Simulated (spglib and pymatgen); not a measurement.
# CsTiMnOF$_{5}$ structure problem

An unreduced description of a crystal follows.

```yaml
crystal:
  lattice:
    - [-2.46145, -0.47799, -7.13091]
    - [9.26639, -2.06504, 5.04216]
    - [3.10947, -6.07077, 3.25791]
  atoms:
    - { symbol: Cs, position: [0.79994, 0.45125, 0.28691] }
    - { symbol: Cs, position: [0.29994, 0.69165, 0.78691] }
    - { symbol: F, position: [0.89434, 0.97015, 0.82851] }
    - { symbol: F, position: [0.25834, 0.97015, 0.19251] }
    - { symbol: F, position: [0.79994, 0.15305, 0.28691] }
    - { symbol: F, position: [0.34154, 0.41735, 0.38131] }
    - { symbol: F, position: [0.84154, 0.17275, 0.88131] }
    - { symbol: F, position: [0.20554, 0.17275, 0.24531] }
    - { symbol: F, position: [0.39434, 0.72555, 0.32851] }
    - { symbol: F, position: [0.29994, 0.98985, 0.78691] }
    - { symbol: F, position: [0.75834, 0.72555, 0.69251] }
    - { symbol: F, position: [0.70554, 0.41735, 0.74531] }
    - { symbol: Mn, position: [0.54994, 0.07145, 0.03691] }
    - { symbol: Mn, position: [0.04994, 0.07145, 0.53691] }
    - { symbol: O, position: [0.79994, 0.79715, 0.28691] }
    - { symbol: O, position: [0.29994, 0.34575, 0.78691] }
    - { symbol: Ti, position: [0.04994, 0.07145, 0.03691] }
    - { symbol: Ti, position: [0.54994, 0.57145, 0.53691] }
```

Reduce this cell to its standard setting and name the space group.

Orthorhombic, point group mmm, Pearson symbol oI36; the primitive cell holds 18 atoms. Sites, in one of the equivalent choices of origin:

Space group Imma (No. 74); a = 7.395 Å, b = 7.636 Å, c = 10.750 Å, α = 90.00°, β = 90.00°, γ = 90.00°

```tsv
atom	site	symmetry	x	y	z
Cs	4e	mm2	0.0000	0.2500	0.1202
Ti	4d	.2/m.	0.2500	0.2500	0.7500
Mn	4b	2/m..	0.0000	0.0000	0.5000
O	4e	mm2	0.0000	0.7500	0.2257
F	4e	mm2	0.0000	0.2500	0.4184
F	16j	1	0.2236	0.0680	0.6223
```

The structure is the DFT-relaxed one (GGA, GGA+U or r2SCAN) of Materials Project entry mp-684782. Worked out with spglib and pymatgen to 0.01 Å.
